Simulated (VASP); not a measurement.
# Ga on the In site in a supercell of InP, part 5 of 5

Wanted: what Ga on the In site costs in InP and how the lattice relaxes round it. The start is a cell from a database of measured crystal structures.

VASP 6.6.1, plane waves and PAW; the level of theory is named at each step.

So far. Step 6 (Reference P): The run ended after 23 ionic steps, 0.090 eV below its first step, once forces and stress met EDIFFG = -0.02. Step 6 (Reference P): Energy at zero smearing: -23.04612 eV.

The database entry behind the starting cell differs from later determinations by our own check (0.1 to 0.3 % short, probably kX units), so it need not match the best structure at ambient conditions.

**7. Relaxing the defect**

This step: PBEsol; plane waves and PAW (Ga, In, P) (VASP 6.6.1).

System of this step: In26GaP27. The cell holds 54 atoms: 1 Ga, 26 In and 27 P. Cell: a = 12.581 Å, b = 12.581 Å, c = 12.581 Å, α = 60.0°, β = 60.0°, γ = 60.0°. It derives from InP. Nearest the centre at fractional (0.000, 0.000, 0.000): Ga1 at 0.02 Å, P48 at 2.58 Å, P52 at 2.59 Å, P36 at 2.59 Å, P54 at 2.61 Å, In2 at 4.19 Å, In3 at 4.19 Å, In4 at 4.19 Å.

Atoms within 3.3 Å of the defect's centre start slightly displaced, with symmetry off, so that a distortion can develop. The atoms relax at the host's fixed cell.

The input, INCAR:

```
SYSTEM = In26GaP27
PREC = Normal
ENCUT = 300
EDIFF = 1E-05
NELM = 120
ISMEAR = 0
SIGMA = 0.05
LREAL = Auto
ALGO = Fast
GGA = PS
NBANDS = 152
LORBIT = 11
LWAVE = True
LCHARG = .TRUE.
KPAR = 4
NCORE = 2
LASPH = .TRUE.
IBRION = 2
NSW = 50
ISIF = 2
EDIFFG = -0.03
POTIM = 0.4
MAXMIX = 40
ISYM = 0
```

The input, POSCAR:

```
In26GaP27
1.0
    0.0000000000      8.8963177857      8.8963177857
    8.8963177857      0.0000000000      8.8963177857
    8.8963177857      8.8963177857      0.0000000000
Ga In P
1 26 27
Direct
    0.0006450800      0.0015145400      0.9989094400
    0.0000000000      0.0000000000      0.3333333300
    0.0000000000      0.0000000000      0.6666666700
    0.0000000000      0.3333333300      0.0000000000
    0.0000000000      0.3333333300      0.3333333300
    0.0000000000      0.3333333300      0.6666666700
    0.0000000000      0.6666666700      0.0000000000
    0.0000000000      0.6666666700      0.3333333300
    0.0000000000      0.6666666700      0.6666666700
    0.3333333300      0.0000000000      0.0000000000
    0.3333333300      0.0000000000      0.3333333300
    0.3333333300      0.0000000000      0.6666666700
    0.3333333300      0.3333333300      0.0000000000
    0.3333333300      0.3333333300      0.3333333300
    0.3333333300      0.3333333300      0.6666666700
    0.3333333300      0.6666666700      0.0000000000
    0.3333333300      0.6666666700      0.3333333300
    0.3333333300      0.6666666700      0.6666666700
    0.6666666700      0.0000000000      0.0000000000
    0.6666666700      0.0000000000      0.3333333300
    0.6666666700      0.0000000000      0.6666666700
    0.6666666700      0.3333333300      0.0000000000
    0.6666666700      0.3333333300      0.3333333300
    0.6666666700      0.3333333300      0.6666666700
    0.6666666700      0.6666666700      0.0000000000
    0.6666666700      0.6666666700      0.3333333300
    0.6666666700      0.6666666700      0.6666666700
    0.2500000000      0.2500000000      0.2500000000
    0.2500000000      0.2500000000      0.5833333300
    0.2500000000      0.2500000000      0.9166666700
    0.2500000000      0.5833333300      0.2500000000
    0.2500000000      0.5833333300      0.5833333300
    0.2500000000      0.5833333300      0.9166666700
    0.2500000000      0.9166666700      0.2500000000
    0.2500000000      0.9166666700      0.5833333300
    0.2520036600      0.9167572000      0.9122584200
    0.5833333300      0.2500000000      0.2500000000
    0.5833333300      0.2500000000      0.5833333300
    0.5833333300      0.2500000000      0.9166666700
    0.5833333300      0.5833333300      0.2500000000
    0.5833333300      0.5833333300      0.5833333300
    0.5833333300      0.5833333300      0.9166666700
    0.5833333300      0.9166666700      0.2500000000
    0.5833333300      0.9166666700      0.5833333300
    0.5833333300      0.9166666700      0.9166666700
    0.9166666700      0.2500000000      0.2500000000
    0.9166666700      0.2500000000      0.5833333300
    0.9172234400      0.2507339600      0.9173617400
    0.9166666700      0.5833333300      0.2500000000
    0.9166666700      0.5833333300      0.5833333300
    0.9166666700      0.5833333300      0.9166666700
    0.9150037000      0.9133206800      0.2516240800
    0.9166666700      0.9166666700      0.5833333300
    0.9210736000      0.9112562200      0.9139898300
```

The input, KPOINTS:

```
Automatic mesh
0
Gamma
2 2 2
0 0 0
```

The projector-augmented-wave data sets are Ga, In and P (PBE family, release 64).

Command:

```console
$ mpirun -np 8 vasp_std
```

Log:

```text
[banner, memory and clock lines left out]
running    8 mpi-ranks, on    1 nodes
 distrk:  each k-point on    2 cores,    4 groups
 distr:  one band on    2 cores,    1 groups

 POSCAR found type information on POSCAR GaInP
 POSCAR found :  3 types and      54 ions
 [... a notice as in an earlier step ...]

 LDA part: xc-table for (Slater+PW92), standard interpolation
 POSCAR, INCAR and KPOINTS ok, starting setup
 FFT: planning ... GRIDC
 FFT: planning ... GRID_SOFT
 FFT: planning ... GRID
 WAVECAR not read
 entering main loop
       N       E                     dE             d eps       ncg     rms          rms(c)
DAV:   1     0.648006029423E+03    0.64801E+03   -0.55377E+04  2432   0.734E+02
DAV:   2    -0.182529630143E+03   -0.83054E+03   -0.79427E+03  2944   0.148E+02
DAV:   3    -0.253095335637E+03   -0.70566E+02   -0.69696E+02  3024   0.450E+01
DAV:   4    -0.254857625659E+03   -0.17623E+01   -0.17503E+01  3056   0.812E+00
DAV:   5    -0.254908567190E+03   -0.50942E-01   -0.50784E-01  3088   0.131E+00    0.286E+01
RMM:   6    -0.245742153919E+03    0.91664E+01   -0.14139E+01  2432   0.480E+00    0.164E+01
RMM:   7    -0.244615202665E+03    0.11270E+01   -0.15671E+01  2432   0.487E+00    0.465E+00
RMM:   8    -0.244320406367E+03    0.29480E+00   -0.31452E+00  2432   0.280E+00    0.143E+00
RMM:   9    -0.244273499506E+03    0.46907E-01   -0.38419E-01  2460   0.109E+00    0.837E-01
RMM:  10    -0.244275296106E+03   -0.17966E-02   -0.58040E-02  2584   0.453E-01    0.356E-01
RMM:  11    -0.244275854751E+03   -0.55865E-03   -0.20770E-02  2432   0.261E-01    0.239E-01
RMM:  12    -0.244275656625E+03    0.19813E-03   -0.23149E-03  2463   0.112E-01    0.164E-01
RMM:  13    -0.244275415988E+03    0.24064E-03   -0.41757E-03  2432   0.976E-02    0.267E-01
RMM:  14    -0.244275347068E+03    0.68920E-04   -0.53496E-04  2433   0.493E-02    0.390E-02
RMM:  15    -0.244275355140E+03   -0.80713E-05   -0.14640E-04  2379   0.219E-02    0.422E-02
RMM:  16    -0.244275364699E+03   -0.95595E-05   -0.24285E-05  1786   0.940E-03
   1 F= -.24427536E+03 E0= -.24427536E+03  d E =-.244275E+03
 curvature:   0.00 expect dE= 0.000E+00 dE for cont linesearch  0.000E+00
 trial: gam= 0.00000 g(F)=  0.275E+00 g(S)=  0.000E+00 ort = 0.000E+00 (trialstep = 0.100E+01)
 search vector abs. value=  0.275E+00
 bond charge predicted
       N       E                     dE             d eps       ncg     rms          rms(c)
DAV:   1    -0.244469893357E+03   -0.19454E+00   -0.51680E+00  2672   0.370E+00    0.116E+00
RMM:   2    -0.244498458494E+03   -0.28565E-01   -0.32335E-01  2432   0.107E+00    0.676E-01
RMM:   3    -0.244504363810E+03   -0.59053E-02   -0.52597E-02  2432   0.480E-01    0.469E-01
RMM:   4    -0.244502305766E+03    0.20580E-02   -0.90210E-03  2452   0.211E-01    0.357E-01
RMM:   5    -0.244501226131E+03    0.10796E-02   -0.81006E-03  2436   0.144E-01    0.114E-01
RMM:   6    -0.244501303767E+03   -0.77636E-04   -0.12510E-03  2500   0.692E-02    0.126E-01
RMM:   7    -0.244501422129E+03   -0.11836E-03   -0.33539E-04  2448   0.339E-02    0.116E-01
RMM:   8    -0.244501331702E+03    0.90427E-04   -0.23330E-04  2423   0.236E-02    0.513E-02
RMM:   9    -0.244501331433E+03    0.26859E-06   -0.88302E-05  2365   0.140E-02
   2 F= -.24450133E+03 E0= -.24450133E+03  d E =-.225967E+00
[... from here on, the cycles between the ionic steps are left out ...]
   3 F= -.24465036E+03 E0= -.24465036E+03  d E =-.374992E+00
   4 F= -.24471482E+03 E0= -.24471482E+03  d E =-.644632E-01
   5 F= -.24472933E+03 E0= -.24472933E+03  d E =-.789716E-01
   6 F= -.24472956E+03 E0= -.24472956E+03  d E =-.792006E-01
   7 F= -.24474273E+03 E0= -.24474273E+03  d E =-.131730E-01
   8 F= -.24474409E+03 E0= -.24474409E+03  d E =-.145298E-01
   9 F= -.24474409E+03 E0= -.24474409E+03  d E =-.145317E-01
 curvature:  -1.08 expect dE=-0.118E-02 dE for cont linesearch -0.330E-05
 trial: gam= 0.06944 g(F)=  0.110E-02 g(S)=  0.000E+00 ort = 0.199E-03 (trialstep = 0.169E+01)
 search vector abs. value=  0.119E-02
 bond charge predicted
       N       E                     dE             d eps       ncg     rms          rms(c)
DAV:   1    -0.244744978805E+03   -0.89073E-03   -0.58241E-02  2560   0.415E-01    0.137E-01
RMM:   2    -0.244745392051E+03   -0.41325E-03   -0.42655E-03  2432   0.126E-01    0.111E-01
RMM:   3    -0.244745371967E+03    0.20084E-04   -0.12136E-03  2432   0.649E-02    0.608E-02
RMM:   4    -0.244745406404E+03   -0.34437E-04   -0.26839E-04  2450   0.317E-02    0.653E-02
RMM:   5    -0.244745352423E+03    0.53981E-04   -0.42296E-04  2458   0.285E-02    0.286E-02
RMM:   6    -0.244745346936E+03    0.54868E-05   -0.43921E-05  2055   0.135E-02
  10 F= -.24474535E+03 E0= -.24474535E+03  d E =-.125758E-02
 trial-energy change:   -0.001258  1 .order   -0.001253   -0.001876   -0.000630
 step:   2.5469(harm=  2.5469)  dis= 0.00526  next Energy=  -244.745502 (dE=-0.141E-02)
 reached required accuracy - stopping structural energy minimisation
 writing wavefunctions
```

Elapsed: 9.8 min, on 8 MPI ranks of Intel Xeon Platinum 8259CL at 2.50GHz (Skylake/Cascade Lake), shared host; peak memory 4.4 GiB.

From OUTCAR (step 7):

```text
   k-points           NKPTS =      8   k-points in BZ     NKDIM =      8   number of bands    NBANDS=    152

   NELECT =     216.0000    total number of electrons

 E-fermi :   3.6019

 k-point     1 :       0.0000    0.0000    0.0000
  band No.  band energies     occupation
    ...
    104       2.6764      2.00000
    105       2.6769      2.00000
    106       3.3732      2.00000
    107       3.3734      2.00000
    108       3.3734      2.00000
    109       3.8225      0.00000
    110       4.7220      0.00000
    111       4.8424      0.00000
    112       4.8426      0.00000
    113       4.8436      0.00000
    ...

  Total       -6.1855031     -6.1596650     -6.1905070      0.0008624     -0.0194232      0.0078541
  in kB       -7.0376028     -7.0082054     -7.0432960      0.0009813     -0.0220988      0.0089360
  external PRESSURE =      -7.0297014 kB  Pullay stress =       0.0000000 kB

 POSITION                                       TOTAL-FORCE (eV/Angst)
 -----------------------------------------------------------------------------------
     17.78717      8.89509      8.89729        -0.001590      0.001662     -0.006487
     11.83354     11.83469     17.78410        -0.006577     -0.005171      0.006979
     14.84354     14.84474     17.79086         0.004517      0.011943      0.003053
      2.94495      0.00039      2.94466        -0.007262     -0.002341     -0.006809
      5.92796      2.96804      2.96295         0.006569     -0.004326     -0.007721
      8.90051     14.85040     11.83891        -0.005504      0.007529     -0.006112
     14.84176      8.89873      5.94786         0.008001      0.001275      0.007741
      8.89703     11.84364     14.84530        -0.004808     -0.009173      0.003354
     11.86110      5.93075      5.93213         0.010602     -0.008439     -0.012756
     17.78568     11.83878     11.83919         0.003341     -0.009214     -0.003522
      2.96139      5.92615      2.96741        -0.008491      0.000912     -0.006537
      5.94686      8.89421      2.94974         0.009001     -0.001481     -0.011431
      2.96245      2.97067      5.92995        -0.009861     -0.000552      0.007193
      5.92900      5.92894      5.93148         0.006094      0.003060      0.009223
      8.89674      8.89701      5.93115        -0.000332     -0.000480     -0.000976
     14.84770     11.83959      8.90112         0.004336     -0.008235     -0.006319
      8.89729      5.93000      8.89761        -0.002023     -0.001401     -0.001357
     11.86073      8.89629      8.89635         0.005037     -0.001149      0.001244
     17.78161     14.85364     14.85324         0.006964      0.007629      0.006032
     11.83877      8.89768     14.84762        -0.007167     -0.002216      0.005569
      5.93222     11.86249      5.93123        -0.012538      0.006196     -0.009200
     11.83926     14.84969      8.89983        -0.005748      0.008560     -0.004420
      5.93049      8.89659      8.89667         0.000635     -0.001116     -0.000791
      8.89698     11.86261      8.89546        -0.000492      0.000224      0.000783
[...]
-----------------------------------------------------------------------------------
    total drift:                               -0.048098      0.010225     -0.007868

  FREE ENERGIE OF THE ION-ELECTRON SYSTEM (eV)
  ---------------------------------------------------
  free  energy   TOTEN  =      -244.7453469362 eV

  energy  without entropy=     -244.7453469361  energy(sigma->0) =     -244.74534694

[... 4 parts as in an earlier step ...]

[... 10 further parts left out ...]
```

The data sets Ga and In keep the semicore shell frozen, which is cheaper and a little less accurate.

Relaxation path:

```
step  energy less that of the first step (eV)  largest force (eV/Å)
   1                                   0.0000                1.4748
   2                                  -0.2260                0.9784
   3                                  -0.3750                0.5210
   4                                  -0.4395                0.3293
   5                                  -0.4540                0.2466
   6                                  -0.4542                0.2283
   7                                  -0.4674                0.0562
   8                                  -0.4687                0.0653
   9                                  -0.4687                0.0515
  10                                  -0.4700                0.0297
```

The atoms that moved most (Å):

```
atom      dx      dy      dz  length
 P54   0.142   0.070   0.092   0.183
 P52  -0.074  -0.085   0.122   0.166
 P36   0.114  -0.065  -0.097   0.163
 P48  -0.095   0.074  -0.094   0.153
 In2  -0.028  -0.027  -0.009   0.040
In19  -0.011   0.026   0.026   0.039
In10  -0.007  -0.023  -0.023   0.033
 In6   0.004   0.023  -0.023   0.033
```

This step gave:

| Quantity | Value |
| --- | --- |
| electronic cycles | 79 |
| electrons | 216 |
| free energy (TOTEN) | -244.7453 eV |
| Fermi energy | 3.602 eV |

Valence density in the ac plane at fractional y = 0.000, through the centre, with atoms of Ga and In within 0.45 Å of it. It is the smooth field of the valence electrons, not physical close to the nuclei.

Ten even steps from '0' (-0.05 e/Å³) to '9' (0.54 e/Å³), each cell a mean:
```
12455555542101344444442101344555553
44456788764322345678754323345788765
33234689975322234689874322234689975
32112357875321112357875321112357875
31111124565321111124564321111124554
32111112344321111112344321111123344
23211112332222211112322232211122321
01332222331002322223320012322223320
01244444443101344444442002344444432
32345678764333345677754323346787654
32223579975332234689875322234689864
21112246875321112357875321112367864
21111123565321111124554321111234554
32111112344332111112344321111123444
23211112332222211112332232111122322
02332222331002322222321012322223320
01244444443101344444442002344444431
32345678764332345677754323345777654
32233579975332234689875322335799864
32112246875321112357875321122468975
31111123565321111124564321111235765
32111112344322111112344321111123565
43211112332222211112332232211123443
13432223331002322222321012332223431
```
Columns run along a (12.6 Å), rows up along c (12.6 Å). Atoms in or near the plane, at fractional coordinates: Ga at (0.00, 0.00), In at (0.00, 0.33), In at (0.00, 0.67), In at (0.33, 0.00), In at (0.33, 0.33), In at (0.33, 0.67), In at (0.67, 0.00), In at (0.67, 0.33), In at (0.67, 0.67).

The run ended after 10 ionic steps, 0.470 eV below its first step, once the forces on the free atoms met EDIFFG = -0.03.

The 4 first neighbours (P) lie 2.57 Å from the site in the perfect crystal and 2.43 Å on average from the atom on it after the relaxation (-5.5 %).

**8. Formation energies**

This step: point defect, PBEsol; plane waves and PAW (VASP 6.6.1).

This step runs nothing: it gathers the runs above.

Numbers from this step:

```
formation energy of the neutral defect    : -0.2508 eV
gap of the perfect supercell, on its mesh : 0.4815 eV
host formation enthalpy                   : -0.1545 eV/atom
```

The formation energy is the energy of the relaxed defect cell less that of the perfect cell, with each removed atom booked to its reference and each added atom taken from it.

References, in eV an atom: Ga -3.338 (crystal Cmce), In -2.971 (crystal I4/mmm) and P -5.762 (crystal Cmce). They were run at the supercell's cutoff and functional, without U, and count each element from its own phase.

By charge state:

```
charge  formation energy, Fermi level at the valence-band top (eV)  of which image charge (eV)  shift of the far core potentials (eV)  moment (μB)  largest move from the displaced start (Å)
     0                                                      -0.251                       0.000                                 -0.072      no spin                                       0.18
```

The potential shift aligns the single-particle levels and is not added to the energies; levels within 0.4 eV of an edge, or in cells whose shift exceeds 0.2 eV, are left out, since at this cell size they may be band states; some may be the defect's own.

**9. Outcome**

```json
{
 "formation energy at charge 0": "-0.251 eV",
 "gap of the perfect supercell, on its mesh": "0.482 eV",
 "host formation enthalpy": "-0.154 eV/atom"
}
```

In words: Ga on the In site costs -0.25 eV with the Fermi level at the valence-band top, with every exchanged atom at the energy of its element. The 4 first neighbours (P) lie 2.57 Å from the site in the perfect crystal and 2.43 Å on average from the atom on it after the relaxation (-5.5 %). The neutral formation energy is negative against the pure elements. These references then lie outside the range where the host is stable, or the host takes the defect up of itself. The supercell of 54 atoms is small, so interactions between images remain.

[Lines on the potential files, build, host, timing and source positions are cut from VASP's logs without a mark.]

[Logs are printed without paths, hosts, clocks, repeated set-up lines and the standing remarks that a program may print on its own settings, such as how far it seeks lower states.]

[Hosts, paths, dates, database ids (printed as entryN), source tags and the programs' standing remarks are cut or masked in the printed files.]

[In band tables of VASP the shares of atoms and orbitals are scaled to a sum of 1 inside the atoms' spheres.]

[Runs that stopped without an error message from VASP are left out.]
